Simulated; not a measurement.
# The Al2Te2 bilayer (AB) under a gate, part 2 of 3

How does the Al2Te2 bilayer (AB) take up charge from its gate?

Plane-wave DFT, PBE-D3(BJ), built-in PAW.

So far. Step 2 (Relaxing the slab): The lattice constant a goes from 4.087 to 4.063 Å.

**3. Gated layer, added electrons 0, start network**

The slab is cut off from its images along the normal. A charged sheet stands for each gate, the layer takes the opposite charge, and a barrier ahead of the sheet keeps electrons from leaking to it. The uncharged case sets the zero; a dense mesh is needed because few carriers fill a small part of the zone.

input.yaml

```yaml
crystal:
  lattice:
    - [4.0628259816, 0.0, 0.0]
    - [-2.0314129908, 3.5185105112, 0.0]
    - [0.0, 0.0, 56.3500166884]
  atoms:
    - { symbol: Te, position: [0.3333333333, 0.6666666667, 0.3788818754] }
    - { symbol: Al, position: [0.0, 0.0, 0.4017634299] }
    - { symbol: Al, position: [0.0, 0.0, 0.4469886323] }
    - { symbol: Te, position: [0.3333333333, 0.6666666667, 0.4698366778] }
    - { symbol: Te, position: [0.6666666667, 0.3333333333, 0.5301397265] }
    - { symbol: Al, position: [0.3333333333, 0.6666666667, 0.5530134162] }
    - { symbol: Al, position: [0.3333333333, 0.6666666667, 0.5982347096] }
    - { symbol: Te, position: [0.6666666667, 0.3333333333, 0.6211181246] }
  periodic: [true, true, false]
  symmetry: { detect: true }
kpoints:
  mp_grid: { grid: [42, 42, 1] }
  band_path:
    path: [[0, 0, 0], [0.5, 0, 0], [0.33333333, 0.33333333, 0], [0, 0, 0]]
    npoints: 16
hamiltonian:
  xc: pbe
  dispersion: d3bj
scf:
  occupations: { method: fermi_dirac, width: 0.02585 }
  convergence: { dr2_threshold: 1.0e-10 }
output:
  forces: true
  eigenvalues: true
  dos: { projected: true, e_range: [-3, 3], de: 0.01 }
  write_potential: true
  write_density: true
  volumetric_format: npy
  elf: true
external_charges:
  - { charge: 0, barrier: 10, axis: 3, height: 38.5, sigma: 0.25 }
```

On the command line:

```bash
dft run input.yaml --threads 4 --pin off --max-ram 16384MiB --backend cpu --events-out ev --progress --plain --runs-dir out
```

Numbers of over 12 decimals in the logs are rounded to 6 here.

Output:

```text
[...]
Crystal: 8 atoms, lattice volume = 805.529 Å³
Basis set: ecut = 420 eV, 15753 PW (Γ), exchange–correlation on 60×60×768 points (8 copies of the dense FFT grid, shifted against one another)
Bands: 46, of which v1, the nominal top of the filled ones, is band 38 counted from 1 (37 counted from 0)
Symmetry: 6 space group operations
[...]
k-points: 169 of 1764 (time reversal used)
[...]
SCF iter   1: F=—  HF=-30074.976743 eV  |F-HF|=—  |Δ(HF+E_count)|=         —  Δρ=9.57e-4  dr2=2.00e-2  ethr=1.77e-3  ⟨swp⟩=18.6  Hψ=55116  notcnv=0  defer=11
[...]
SCF iter  13: F=-30074.977592 eV  HF=-30074.977592 eV  |F-HF|=2.07e-10  |Δ(HF+E_count)|=  1.86e-10  Δρ=3.82e-8  dr2=2.27e-11  ethr=1.00e-12  ⟨swp⟩=25.3  Hψ=64018  notcnv=0
SCF 1 converged in 13 iterations: F = -30074.977592 eV  dr2 = 2.27e-11
[...]
NSCF: frozen V_eff on 49 k-points
WARN: The output density's exchange-correlation potential varies sharply where the density is thin. Do not read a vacuum level from v_tot or v_xc, or from such a field of the output density. On a cell that repeats whose density bears no net charge and no dipole along the vacuum's axis use v_es (v_loc + v_h of the components); under efield.dipole_correction with no amplitude use v_es + v_field, which holds any externa [...]
SCF converged after 13 iterations
Free energy (F): -30074.977592 eV
[...]
Internal energy: -30074.977592 eV  (E = F + TS)
E sigma→0 (E₀):  -30074.977592 eV
Fermi energy:    -4.241263 eV
[...]
--- Forces (eV/Å), atoms and charges each counted from 1 ---
  atom   1  Te     0.00000000    -0.00000000     0.00026284
  atom   2  Al     0.00000000    -0.00000000    -0.00052932
  atom   3  Al     0.00000000    -0.00000000     0.00069505
  atom   4  Te    -0.00000000    -0.00000000    -0.00059500
  atom   5  Te     0.00000000    -0.00000000     0.00047052
  atom   6  Al    -0.00000000    -0.00000000    -0.00028446
  atom   7  Al     0.00000000    -0.00000000    -0.00253872
  atom   8  Te    -0.00000000    -0.00000000    -0.01341501
  external charge   1     0.00000000     0.00000000     0.01593424
  max |Σ_I F_I| component, the external charges' with the atoms': 1.32e-7 eV/Å
--- Band table (eV; the first three rows and the last of 169) ---
  k-point 0: bands = [... 34 lower, -5.6683, -5.6125, -5.6125, -4.9656, -2.7291, -2.4374, -2.4106, -2.3424, ... 4 higher]
  k-point 1: bands = [... 34 lower, -5.6778, -5.6355, -5.6211, -4.9594, -2.6818, -2.3978, -2.3718, -2.3014, ... 4 higher]
  k-point 2: bands = [... 34 lower, -5.7057, -5.6467, -5.6106, -4.9478, -2.5536, -2.2943, -2.2675, -2.1950, ... 4 higher]
  k-point 168: bands = [... 34 lower, -6.7679, -6.6654, -6.5557, -6.4100, -3.5014, -3.4128, -2.1272, -2.1189, ... 4 higher]
```

It took 5.9 min on 4 threads of Arm Neoverse V1, shared host; peak memory 4 GiB.

The column dr2 measures how far the density is from self-consistency, as an energy; F and HF (Harris–Foulkes) agree once it is small.

This step gave:

```yaml
gap_on_the_k_mesh: 1.373 eV
gap_along_the_path: 1.373 eV
smallest_direct_gap_along_the_path: 2.235 eV
gap_the_smaller_of_path_and_mesh: 1.373 eV
potential_beyond_the_upper_barrier_and_gate_less_the_barrier_from_the_fermi_level: 4.198 eV
```

The electron's electrostatic potential energy less the Fermi level oscillates, so the rows of the table below give means over windows of 2 Å about each position, cut where the curve ends. Its maxima inside the range that stand out by 2 % of the span (Å: eV): 23.9: -0.969, 27.7: 0.964, 32.4: -0.998. Its minima: 21.9: -2.72, 26.0: -2.74, 30.4: -2.77, 34.5: -2.76.

Running mean over a fixed 2.8 Å (it still follows the layers) of the planar mean; beyond a gate it holds the 10 eV model barrier. Electron's electrostatic potential energy less the Fermi level against z; means over each step:

| z (Å) | electron's electrostatic potential energy less the Fermi level (eV) |
| --- | --- |
| 4 | 4.28 |
| 6 | 4.28 |
| 8 | 4.28 |
| 10 | 4.28 |
| 12 | 4.28 |
| 14 | 4.28 |
| 16 | 4.28 |
| 18 | 4.20 |
| 20 | 1.74 |
| 22 | -2.18 |
| 24 | -1.40 |
| 26 | -2.12 |
| 28 | 0.673 |
| 30 | -1.78 |
| 32 | -1.50 |
| 34 | -2.24 |
| 36 | 0.827 |
| 38 | 7.25 |
| 40 | 13.4 |
| 42 | 14.2 |
| 44 | 14.2 |
| 46 | 14.2 |
| 48 | 14.2 |
| 50 | 14.2 |
| 52 | 14.2 |

The density of states has structure finer than the step of the table below, so its rows give means over 0.1 eV, whole bins alone (the curve runs from -3 to 2.41 eV). Peaks (eV: height): -2.68: 13.7, -2.49: 12.6, -2.40: 13.9, -2.32: 10.6, -2.11: 11.3, -1.29: 11.3, 2.13: 13.9.

The density of states by energy, zero at the Fermi level of the run, which the smearing sets inside the gap; means over each step:

energy (eV), density of states (states/eV a cell) and a bar:
```
     -2.9        6.2 #################
     -2.8        6.7 ##################
     -2.7       10.3 ############################
     -2.6        9.4 #########################
     -2.5       10.1 ###########################
     -2.4       11.2 ##############################
     -2.3        8.3 ######################
     -2.2        7.4 ####################
     -2.1        8.7 #######################
     -2.0        5.8 ################
     -1.9        5.1 ##############
     -1.8        4.7 #############
     -1.7        4.4 ############
     -1.6        4.1 ###########
     -1.5        3.5 ##########
     -1.4        3.3 #########
     -1.3        5.6 ###############
     -1.2        0.9 ##
     -1.1        0.9 ##
     -1.0        0.9 ##
     -0.9        1.0 ###
     -0.8        1.2 ###
     -0.7        1.7 #####
     -0.6        0.0 
     -0.5        0.0 
     -0.4        0.0 
     -0.3        0.0 
     -0.2        0.0 
     -0.1        0.0 
      0.0        0.0 
      0.1        0.0 
      0.2        0.0 
      0.3        0.0 
      0.4        0.0 
      0.5        0.0 
      0.6        0.0 
      0.7        1.0 ###
      0.8        2.5 #######
      0.9        3.4 #########
      1.0        3.9 ##########
      1.1        5.3 ##############
      1.2        5.5 ###############
      1.3        4.6 ############
      1.4        4.2 ###########
      1.5        4.1 ###########
      1.6        4.1 ###########
      1.7        4.2 ###########
      1.8        4.2 ###########
      1.9        4.5 ############
      2.0        5.2 ##############
      2.1        7.7 #####################
      2.2        5.0 #############
      2.3        4.9 #############
```

Projected DOS per atom over height of the atomic layer and energy from the Fermi level. Layers: Te Al Al Te Te Al Al Te from below.

Ten even steps from '_' (0.00 states/eV) to '@' (2.18 states/eV), each cell a mean:
```
..----....----..
..====::::====::
..----....::::..
..::::....::::..
..::::....::--..
::::::..::----::
..........::....
________________
________________
________________
________________
________________
________________
________________
______..________
--....::::....--
--....----....--
--::..----....--
++::::++++----**
@@::--%%@@::::**
%%::::####::::@@
++....++++....++
```
Columns: height of the atomic layer (Å) from 21.4 to 35 (not evenly spaced); rows upwards: energy from the Fermi level (eV) from -2.98 to 2.42.

Electronic bands along the path, in eV, zero at the Fermi level of the run, which the smearing sets inside the gap:

```
  point  band 35  band 36  band 37  band 38  band 39  band 40  band 41  band 42
      Γ    -1.43    -1.37    -1.37    -0.72     1.51     1.80     1.83     1.90
halfway    -2.11    -2.02    -1.36    -1.08     1.15     1.34     1.91     1.99
      M    -2.53    -2.51    -2.26    -2.14     0.67     0.77     1.11     1.26
halfway    -2.56    -2.41    -2.22    -2.12     1.08     1.17     1.74     1.98
      K    -2.53    -2.42    -2.31    -2.17     0.74     0.83     2.11     2.12
halfway    -2.65    -2.56    -1.35    -1.18     1.76     1.84     2.47     2.58
      Γ    -1.43    -1.37    -1.37    -0.72     1.51     1.80     1.83     1.90
```

Electrostatic potential energy in the ca plane at fractional y = 0.667, with atoms of Te and Al within 0.2 Å of it. With pseudopotentials it is smooth inside the atoms' cores, unlike the true potential.

Values in eV, 6 rows by 16 columns, each cell a mean:
```
  0   0   0   0   0   0  -1  -3  -6  -4  -4  -7  -3  -1  -1  -6
  0   0   0   0   0   0  -1  -4  -6  -4  -4  -6  -4  -2  -1  -6
  0   0   0   0   0   0  -8 -17  -8  -2  -2  -7 -17  -9  -1  -3
  0   0   0   0   0  -1 -12  -1 -13  -1  -1 -13  -1 -13  -1  -2
  0   0   0   0   0  -1 -13  -5 -13  -1  -1 -12  -6 -13  -1  -2
  0   0   0   0   0   0  -5 -14  -6  -2  -2  -6 -14  -6  -1  -3
```
Columns run along c (16.0 Å, from fractional 0.25 to 0.53 of the cell; values clipped at the 3rd and 97th percentile), rows up along a (4.1 Å). Atoms in or near the plane, at fractional coordinates: Te at (0.38, 0.33), Te at (0.47, 0.33).

Valence density in the ca plane at fractional y = 0.667, with atoms of Te and Al within 0.2 Å of it. It is the smooth field of the valence electrons, not physical close to the nuclei.

Ten steps, logarithmic in the rise over the least value, from '0' (0 e/Å³) to '9' (14 e/Å³), each cell a mean:
```
00000000000000000001111111000111111100000112
00000000000000000000111111111111111000000122
00000000000000000001111111000111111100000112
00000000000000000012222111000011222211000111
00000000000000000123433210000012234321000011
00000000000000001246764210000012367642100001
00000000000000001358985310000012489963100000
00000000000000001358995310000012589963100000
00000000000000001246874210000012368742100001
00000000000000000123433210000012234331100011
00000000000000000012222110000011222211000011
```
Columns run along c (16.0 Å, from fractional 0.25 to 0.53 of the cell), rows up along a (4.1 Å). Atoms in or near the plane, at fractional coordinates: Te at (0.38, 0.33), Te at (0.47, 0.33).

ELF in the ca plane at fractional y = 0.667, with atoms of Te and Al within 0.2 Å of it. It is the smooth field of the valence electrons, not physical close to the nuclei.

Ten even steps from '0' (0.00) to '9' (0.85), each cell a mean:
```
00000000000000001223456544565445654321004777
00000000000000000001234434676433432100015776
00000000000000000123455544566445554321004777
00000000000000124677778753333357877765102567
00000000000002468876667863111257766678510245
00000000000013689864235763100257532368820013
00000000000024799851004563000256410047940002
00000000000024799851003563000256410047940001
00000000000013689863225663000256532368820013
00000000000002478976567863111257765678510135
00000000000000135777778753333357887775201467
```
Columns run along c (16.0 Å, from fractional 0.25 to 0.53 of the cell), rows up along a (4.1 Å). Atoms in or near the plane, at fractional coordinates: Te at (0.38, 0.33), Te at (0.47, 0.33).

The gap, the smaller of path and mesh, is 1.373 eV.

**4. Gated layer, added electrons 1×10¹³ per cm², start atoms**

input.yaml, as its differences from that of step 3:

```diff
@@ -16,7 +16,5 @@
   symmetry: { detect: true }
+total_charge: -0.014295
 kpoints:
   mp_grid: { grid: [42, 42, 1] }
-  band_path:
-    path: [[0, 0, 0], [0.5, 0, 0], [0.33333333, 0.33333333, 0], [0, 0, 0]]
-    npoints: 16
 hamiltonian:
@@ -30,3 +28,2 @@
   eigenvalues: true
-  dos: { projected: true, e_range: [-3, 3], de: 0.01 }
   write_potential: true
@@ -34,4 +31,4 @@
   volumetric_format: npy
-  elf: true
 external_charges:
   - { charge: 0, barrier: 10, axis: 3, height: 38.5, sigma: 0.25 }
+  - { charge: 0.014295, axis: 3, height: 40.0, sigma: 0.5 }
```

Output:

```text
[...]
Crystal: 8 atoms, lattice volume = 805.529 Å³
Basis set: ecut = 420 eV, 15753 PW (Γ), exchange–correlation on 60×60×768 points (8 copies of the dense FFT grid, shifted against one another)
Bands: 47, of which v1, the nominal top of the filled ones, is band 38 counted from 1 (37 counted from 0)
Symmetry: 6 space group operations
[...]
k-points: 169 of 1764 (time reversal used)
[...]
SCF iter  17: F=-30075.023863 eV  HF=-30075.023863 eV  |F-HF|=2.11e-10  |Δ(HF+E_count)|=  1.24e-10  Δρ=1.25e-8  dr2=4.11e-12  ethr=1.00e-12  ⟨swp⟩=9.0  Hψ=38100  notcnv=0
SCF 1 converged in 17 iterations: F = -30075.023863 eV  dr2 = 4.11e-12
[...]
SCF converged after 17 iterations
Free energy (F): -30075.023863 eV
[...]
Internal energy: -30075.022723 eV  (E = F + TS)
E sigma→0 (E₀):  -30075.023293 eV
Entropy (-TS):   -0.001140 eV (-0.142 meV/atom)
Fermi energy:    -3.251481 eV
[...]
--- Forces (eV/Å), atoms and charges each counted from 1 ---
  atom   1  Te    -0.00000000     0.00000000     0.00123852
  atom   2  Al     0.00000000    -0.00000000    -0.00058151
  atom   3  Al     0.00000000    -0.00000000    -0.00105250
  atom   4  Te    -0.00000000    -0.00000000     0.00140631
  atom   5  Te     0.00000000    -0.00000000     0.01390762
  atom   6  Al     0.00000000    -0.00000000    -0.00865398
  atom   7  Al    -0.00000000    -0.00000000    -0.02381386
  atom   8  Te     0.00000000     0.00000000     0.00111518
  external charge   1     0.00000000     0.00000000     0.01772652
  external charge   2     0.00000000     0.00000000    -0.00129242
  max |Σ_I F_I| component, the external charges' with the atoms': 1.09e-7 eV/Å
--- Band table (eV; the first three rows and the last of 169) ---
  k-point 0: bands = [... 34 lower, -5.3303, -5.2424, -5.2424, -4.6225, -2.3916, -2.1149, -2.0599, -1.9743, ... 5 higher]
  k-point 1: bands = [... 34 lower, -5.3331, -5.2770, -5.2513, -4.6159, -2.3445, -2.0736, -2.0227, -1.9332, ... 5 higher]
  k-point 2: bands = [... 34 lower, -5.3669, -5.2774, -5.2673, -4.6037, -2.2168, -1.9641, -1.9247, -1.8262, ... 5 higher]
  k-point 168: bands = [... 34 lower, -6.4264, -6.2874, -6.2483, -6.0533, -3.1861, -3.0363, -1.8109, -1.7488, ... 5 higher]
```

It took 6.8 min on 4 threads; peak memory 4.1 GiB.

This step gave:

```yaml
energy_at_zero_smearing: -30075.0233 eV
potential_beyond_the_upper_barrier_and_gate_less_the_barrier_from_the_fermi_level: 2.828 eV
```

Against the uncharged case this takes +1.37 V.

**5. Gated layer, added electrons 3×10¹³ per cm², start atoms**

input.yaml, as its differences from that of step 4:

```diff
@@ -16,3 +16,3 @@
   symmetry: { detect: true }
-total_charge: -0.014295
+total_charge: -0.042885
 kpoints:
@@ -33,2 +33,2 @@
   - { charge: 0, barrier: 10, axis: 3, height: 38.5, sigma: 0.25 }
-  - { charge: 0.014295, axis: 3, height: 40.0, sigma: 0.5 }
+  - { charge: 0.042885, axis: 3, height: 40.0, sigma: 0.5 }
```

Output:

```text
[...]
Crystal: 8 atoms, lattice volume = 805.529 Å³
Basis set: ecut = 420 eV, 15753 PW (Γ), exchange–correlation on 60×60×768 points (8 copies of the dense FFT grid, shifted against one another)
Bands: 47, of which v1, the nominal top of the filled ones, is band 38 counted from 1 (37 counted from 0)
Symmetry: 6 space group operations
[...]
k-points: 169 of 1764 (time reversal used)
[...]
--- Band table (eV; the first three rows and the last of 169) ---
  k-point 0: bands = [... 34 lower, -4.6310, -4.5276, -4.5276, -3.9435, -1.7376, -1.4632, -1.3602, -1.2607, ... 5 higher]
  k-point 1: bands = [... 34 lower, -4.6355, -4.5699, -4.5366, -3.9364, -1.6910, -1.4213, -1.3233, -1.2196, ... 5 higher]
  k-point 2: bands = [... 34 lower, -4.6679, -4.5899, -4.5629, -3.9227, -1.5650, -1.3099, -1.2261, -1.1124, ... 5 higher]
  k-point 168: bands = [... 34 lower, -5.7499, -5.6097, -5.5703, -5.3540, -2.5378, -2.3205, -1.1689, -1.0409, ... 5 higher]
[key lines of the parts left out:]
SCF converged after 16 iterations
Free energy (F): -30075.087215 eV
Fermi energy:    -2.553726 eV
```

It took 5.7 min on 4 threads; peak memory 4.1 GiB.

Against the uncharged case this takes +2.79 V.

**6. Gated layer, added electrons 6×10¹³ per cm², start atoms**

input.yaml, as its differences from that of step 5:

```diff
@@ -16,3 +16,3 @@
   symmetry: { detect: true }
-total_charge: -0.042885
+total_charge: -0.085771
 kpoints:
@@ -33,2 +33,2 @@
   - { charge: 0, barrier: 10, axis: 3, height: 38.5, sigma: 0.25 }
-  - { charge: 0.042885, axis: 3, height: 40.0, sigma: 0.5 }
+  - { charge: 0.085771, axis: 3, height: 40.0, sigma: 0.5 }
```

Output:

```text
[...]
Crystal: 8 atoms, lattice volume = 805.529 Å³
Basis set: ecut = 420 eV, 15753 PW (Γ), exchange–correlation on 60×60×768 points (8 copies of the dense FFT grid, shifted against one another)
Bands: 47, of which v1, the nominal top of the filled ones, is band 38 counted from 1 (37 counted from 0)
Symmetry: 6 space group operations
[...]
k-points: 169 of 1764 (time reversal used)
[...]
--- Band table (eV; the first three rows and the last of 169) ---
  k-point 0: bands = [... 34 lower, -3.6042, -3.4956, -3.4956, -2.9481, -0.7952, -0.4814, -0.3385, -0.2296, ... 5 higher]
  k-point 1: bands = [... 34 lower, -3.6137, -3.5413, -3.5046, -2.9400, -0.7496, -0.4388, -0.3017, -0.1885, ... 5 higher]
  k-point 2: bands = [... 34 lower, -3.6414, -3.5963, -3.5311, -2.9244, -0.6266, -0.3256, -0.2052, -0.0812, ... 5 higher]
  k-point 168: bands = [... 34 lower, -4.7550, -4.6480, -4.5375, -4.3342, -1.5720, -1.2890, -0.2201, -0.0182, ... 5 higher]
[key lines of the parts left out:]
SCF converged after 16 iterations
Free energy (F): -30075.113666 eV
Fermi energy:    -1.551752 eV
```

Elapsed: 5.9 min, on 4 threads; peak memory 4.1 GiB.

Against the uncharged case this takes +4.82 V.

**7. Gated layer, added electrons 10×10¹³ per cm², start atoms**

input.yaml, as its differences from that of step 6:

```diff
@@ -16,3 +16,3 @@
   symmetry: { detect: true }
-total_charge: -0.085771
+total_charge: -0.142951
 kpoints:
@@ -33,2 +33,2 @@
   - { charge: 0, barrier: 10, axis: 3, height: 38.5, sigma: 0.25 }
-  - { charge: 0.085771, axis: 3, height: 40.0, sigma: 0.5 }
+  - { charge: 0.142951, axis: 3, height: 40.0, sigma: 0.5 }
```

Output:

```text
[...]
Crystal: 8 atoms, lattice volume = 805.529 Å³
Basis set: ecut = 420 eV, 15753 PW (Γ), exchange–correlation on 60×60×768 points (8 copies of the dense FFT grid, shifted against one another)
Bands: 47, of which v1, the nominal top of the filled ones, is band 38 counted from 1 (37 counted from 0)
Symmetry: 6 space group operations
[...]
k-points: 169 of 1764 (time reversal used)
[...]
--- Band table (eV; the first three rows and the last of 169) ---
  k-point 0: bands = [... 34 lower, -2.2950, -2.1841, -2.1841, -1.6737, 0.3911, 0.7953, 0.9627, 1.0808, ... 5 higher]
  k-point 1: bands = [... 34 lower, -2.3044, -2.2314, -2.1931, -1.6643, 0.4346, 0.8383, 0.9990, 1.1219, ... 5 higher]
  k-point 2: bands = [... 34 lower, -2.3323, -2.3189, -2.2196, -1.6458, 0.5518, 0.9520, 1.0936, 1.2289, ... 5 higher]
  k-point 168: bands = [... 34 lower, -3.4762, -3.3942, -3.2256, -3.0317, -0.3248, 0.0218, 0.9962, 1.2819, ... 5 higher]
[key lines of the parts left out:]
SCF converged after 17 iterations
Free energy (F): -30075.026549 eV
Fermi energy:    -0.272502 eV
```

Wall time 6.3 min (4 threads); peak memory 4.1 GiB.

Against the uncharged case this takes +7.41 V.

[end of part 2 of 3]

[Logs are printed without paths, hosts, clocks, repeated set-up lines and the standing remarks that a program may print on its own settings, such as how far it seeks lower states.]

[Hosts, paths, dates, database ids (printed as entryN), source tags and the programs' standing remarks are cut or masked in the printed files.]

[Maps of the electrostatic potential energy from the program leave out the sawtooth potential of an applied field or a dipole correction, so their vacuum need not be flat; planar profiles and work functions include it.]
